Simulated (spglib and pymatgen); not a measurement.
Space group Fm-3m (No. 225); a = b = c = 12.383 Å, α = β = γ = 90.00°

```tsv
atom	site	symmetry	x	y	z
Cs	8c	-43m	0.2500	0.2500	0.2500
Hg	4b	m-3m	0.5000	0.5000	0.5000
Sb	4a	m-3m	0.0000	0.0000	0.0000
I	24e	4m.m	0.0000	0.0000	0.2456
```

Decompose the zone-centre vibrations into irreducible representations and say which are IR or Raman active.

Point group m-3m, 10 atoms in the primitive cell, 30 modes. Γ = A1g + Eg + T1g + 2T2g + 5T1u + T2u. Acoustic: T1u. IR active: 4T1u. Raman active: A1g + Eg + 2T2g. Silent: T1g + T2u. (Labels as in phonopy's character tables, standard setting.)

Coordinates from mp-1113295 of the Materials Project (computed, not measured). Analysis: spglib and pymatgen, 0.01 Å.
